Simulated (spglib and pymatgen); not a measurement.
This cell was written in a non-standard basis with a shifted origin.

```
CELL_PARAMETERS angstrom
     -6.68680     0.00000     3.69115
     -3.34340     5.79094     3.69115
     -3.34340     5.79094     0.00000
ATOMIC_POSITIONS crystal
  Ru 0.87151 0.41549 0.27178
  Ru 0.36009 0.92691 0.51607
  Ru 0.11580 0.17120 0.76036
  Si 0.78247 0.50453 0.84940
  Si 0.11580 0.67120 0.01607
  Si 0.44913 0.83786 0.18274
  Zr 0.11580 0.67120 0.60101
  Zr 0.53086 0.25614 0.43113
  Zr 0.70074 0.08626 0.01607
```

Q: Determine the space group and list the independent atoms.

A: Hexagonal, point group -6m2, Pearson symbol hP9; the primitive cell holds 9 atoms. Sites, in one of the equivalent choices of origin:

Space group P-62m (No. 189); a = b = 6.6868 Å, c = 3.6911 Å, α = β = 90.00°, γ = 120.00°

| atom | site | symmetry | x | y | z |
|---|---|---|---|---|---|
| Zr | 3g | m2m | 0.4151 | 0.4151 | 0.5000 |
| Si | 1b | -62m | 0.0000 | 0.0000 | 0.5000 |
| Si | 2c | -6.. | 0.3333 | 0.6667 | 0.0000 |
| Ru | 3f | m2m | 0.0000 | 0.2443 | 0.0000 |

Structure: Materials Project mp-7544, relaxed with DFT. (spglib and pymatgen; tolerance 0.01 Å.)
